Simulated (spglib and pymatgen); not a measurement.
# Ho3Tm: a form to analyse

Space group P6₃/mmc (No. 194); a = b = 7.1990 Å, c = 5.5356 Å, α = β = 90.00°, γ = 120.00°

| atom | site | symmetry | x | y | z |
|---|---|---|---|---|---|
| Ho | 6h | mm2 | 0.1669 | 0.3337 | 0.2500 |
| Tm | 2d | -6m2 | 0.6667 | 0.3333 | 0.2500 |

### Question
List the spots of the zero-order Laue zone for the beam along [101].

### Answer
one of each Friedel pair, out to 0.97 1/Å (kinematic intensities, thin crystal, no double diffraction; above 0.5 % of the strongest):

| hkl | g (1/Å) | d (Å) | I (%) |
|---|---|---|---|
| 020 | 0.321 | 3.117 | 81 |
| 2 0 -2 | 0.483 | 2.070 | 43 |
| 2 -2 -2 | 0.483 | 2.070 | 43 |
| 040 | 0.642 | 1.559 | 27 |
| 2 2 -2 | 0.663 | 1.509 | 100 |
| 2 -4 -2 | 0.663 | 1.509 | 100 |
| 4 -2 -4 | 0.912 | 1.097 | 52 |
| 2 4 -2 | 0.922 | 1.084 | 13 |
| 2 -6 -2 | 0.922 | 1.084 | 13 |
| 060 | 0.962 | 1.039 | 45 |
| 4 0 -4 | 0.966 | 1.035 | 11 |
| 4 -4 -4 | 0.966 | 1.035 | 11 |

The structure is the DFT-relaxed one (GGA, GGA+U or r2SCAN) of Materials Project entry mp-982619. Worked out with spglib and pymatgen to 0.01 Å.
